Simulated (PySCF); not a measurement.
Gas-phase reaction: 3 H₂ + 4 SiHF ⇌ 2 SiH₂F₂ + Si₂H₆

Computed with PySCF and rigid-rotor harmonic-oscillator thermochemistry at 1 bar. † marks an energy on the PBE0/def2-TZVP geometry and frequencies. CCSD(T) freezes the core. All species are closed-shell singlets. B3LYP is the form with VWN-RPA correlation. SiHF: computed as isolated molecules; such fragments, hydroxides, amides, oligomers or adducts are transient or little studied in the gas. CCSD(T) isn't extrapolated to the basis-set limit; its ΔH°(298 K) is -833.9 kJ in def2-SVP and -853.9 kJ in def2-TZVPP. The harmonic model lacks anharmonicity and excited electronic states, which grow with temperature; levels with a mode under 35 cm⁻¹ are left out. Internal rotation in Si₂H₆ is treated as a harmonic vibration of one conformer, which makes the entropy rough.

ΔH° and ΔS° at 298 K: B3LYP/def2-TZVP† -814 kJ, -549 J/K; BLYP/def2-TZVP† -742 kJ, -549 J/K; CCSD(T)/def2-SVP† -834 kJ, -549 J/K.

With the heat capacities included, give log10 K (1 bar) at 500, 600, 1000, 2000, 2500 K from B3LYP/def2-TZVP†, BLYP/def2-TZVP†, CCSD(T)/def2-SVP†.


```csv
T (K),B3LYP/def2-TZVP†,BLYP/def2-TZVP†,CCSD(T)/def2-SVP†
500,56.2,48.7,58.3
600,41.9,35.7,43.6
1000,13.4,9.7,14.5
2000,-7.3,-9.2,-6.8
2500,-11.3,-12.8,-10.9
```
